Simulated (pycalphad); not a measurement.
CALPHAD calculation (pycalphad, COST 507 light-alloy database (1999)), 1 atm. The database dates from 1999; later assessments differ in places, in temperatures and in the compounds included. Diffusion is slow at the low end, where real alloys seldom reach equilibrium.

Molar enthalpy of Mn-3.72Fe (at.%) in equilibrium (SER reference):

```tsv
T (K)	H (kJ/mol)	phases
2050	88.04	liquid
1970	84.21	liquid
1890	80.37	liquid
1810	76.54	liquid
1730	72.71	liquid
1650	68.88	liquid
1570	65.07	liquid
1530	63.16	liquid
1490	48.50	bcc
1450	46.69	bcc
1410	42.85	fcc
1330	37.55	β-Mn
1250	34.38	β-Mn
1170	31.28	β-Mn
1090	28.25	β-Mn
1010	25.30	β-Mn
930	20.28	α-Mn
850	17.38	α-Mn
770	14.58	α-Mn
690	11.88	α-Mn
610	9.28	α-Mn
530	6.78	α-Mn
```

Cooling from 1530 K to 1490 K, across the freezing range, releases 14.7 kJ/mol, or 267 J/g. The slope is 48 J/(mol K) in the liquid and 45 J/(mol K) just below the solidus, where it includes any heat of precipitation. Liquidus 1514 K, solidus 1513 K. Changes were sought between steps of 40 K, so a narrower field can be missed.
